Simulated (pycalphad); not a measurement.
Computed with pycalphad from the COST 507 light-alloy database (1999), at 1 atm. The data set is of 1999 and partly superseded. Phase fractions are per mole of atoms. Kinetics are ignored, which matters at the lower temperatures.

Question: Give the equilibrium state of Li-46.72Al (at.%) at 127 °C.

Answer: ALLI, fraction 0.794, with 48.5 Al at.%; AL2LI3, fraction 0.206, with 40.0 Al at.%.

Question: Give the equilibrium state of Li-46.72Al (at.%) at 647 °C.

Answer: 
```
T = 920.00 K, P = 101325 Pa, N = 1 mol of atoms
G = -50936 J/mol, H = -952 J/mol, S = 54.33 J/(mol K)  (SER reference)
chemical potentials (J/mol): Li -47468, Al -54891
phase             fraction      x(Li)      x(Al)
ALLI                0.9915     0.5317     0.4683
LIQUID              0.0085     0.6556     0.3444
```

Database names, with the compositions (at.%) that they take in these runs: ALLI: Li 51-53 Al 47-49; AL2LI3: Li 60 Al 40.
